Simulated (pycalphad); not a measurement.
All values are pycalphad results on the COST 507 light-alloy database (1999) (1 atm), not direct measurements. The database dates from 1999; later assessments differ in places, in temperatures and in the compounds included. Amounts are mole fractions of atoms.

### Question
Compare equilibrium and Scheil-Gulliver solidification of Al-53.51Zn (wt.%).

### Answer
Both start at the liquidus, 831 K. In full equilibrium the last liquid goes at 734 K (range 97 K), and at 700 K the alloy holds fcc. With no diffusion in the solid (Scheil-Gulliver, steps of 2 K) the liquid lasts to an invariant point at 654 K (range 177 K), where the last 0.14 of it freezes; the solid then holds fcc 0.90, hcp (Zn) 0.10.

| last step ahead of the change, T (K) | liquid left there | liquid composition there (wt.%) | solids forming below it |
|---|---|---|---|
| 831 | 1.00 | 53.5 Zn | fcc |
| 654 | 0.14 | 94.8 Zn | fcc + hcp (Zn) |
Solids once formed stay as they are in this model, so peritectic reactions do not proceed; the changes are located to one step.
